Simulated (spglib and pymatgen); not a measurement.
A powder of NaNdS2 is tetragonal.

Simulated powder pattern, Cu Kα, λ = 1.54184 Å (kinematic, ideal powder, no thermal factors, no anomalous dispersion; the 18 strongest lines at most, above 1 %, up to 2θ = 90°):

| 2θ (°) | I/Imax (%) |
|---|---|
| 17.25 | 100 |
| 26.72 | 46 |
| 27.40 | 23 |
| 30.05 | 47 |
| 31.39 | 85 |
| 36.03 | 33 |
| 41.12 | 15 |
| 42.14 | 15 |
| 44.01 | 63 |
| 44.98 | 30 |
| 52.63 | 14 |
| 53.09 | 16 |
| 55.05 | 31 |
| 71.58 | 13 |
| 73.73 | 13 |
| 74.44 | 13 |
| 80.24 | 9.6 |
| 82.31 | 19 |

Problem. Assign Miller indices and find the cell.

Solution. Centring I, a = b = 5.700 Å, c = 11.894 Å, α = β = γ = 90.00°. Lines: 17.25° (101), 26.72° (112), 27.40° (103), 30.05° (004), 31.39° (200), 36.03° (211), 41.12° (105), 42.14° (213), 44.01° (204), 44.98° (220), 52.63° (215), 53.09° (312), 55.05° (224), 71.58° (208), 73.73° (404), 74.44° (420), 80.24° (228), 82.31° (424). The structure behind the pattern has space group I4₁/amd, origin choice 1 (No. 141); the lines alone need not fix it.

Structure: Materials Project mp-676360, relaxed with DFT. By spglib and pymatgen, symprec 0.01 Å.
